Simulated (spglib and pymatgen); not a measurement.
**Sm$_{2}$InNi$_{2}$ in Cmmm**

Space group Cmmm (No. 65); a = 3.907 Å, b = 14.364 Å, c = 3.787 Å, α = 90.00°, β = 90.00°, γ = 90.00°

| atom | site | symmetry | x | y | z |
|---|---|---|---|---|---|
| Sm | 4j | m2m | 0.5000 | 0.1366 | 0.5000 |
| In | 2a | mmm | 0.0000 | 0.0000 | 0.0000 |
| Ni | 4i | m2m | 0.0000 | 0.2011 | 0.0000 |

The cell is strained by +3 % along [110]; perpendicular directions and fractional coordinates are kept.

Q: Give the symmetry of the changed crystal and its independent sites.

A: Monoclinic, point group 2/m (order 4, from 8), Pearson symbol mP5. Geometry alone; nothing is said of energy. Sites in one of the equivalent settings:

Space group P2/m (No. 10); a = 3.915 Å, b = 3.787 Å, c = 7.610 Å, α = γ = 90.00°, β = 104.05°

| atom | site | symmetry | x | y | z |
|---|---|---|---|---|---|
| Sm | 2n | m | 0.6366 | 0.5000 | 0.2731 |
| In | 1a | 2/m | 0.0000 | 0.0000 | 0.0000 |
| Ni | 2m | m | 0.2011 | 0.0000 | 0.4022 |

Structure: Materials Project mp-1070631, relaxed with DFT. By spglib and pymatgen, symprec 0.01 Å.
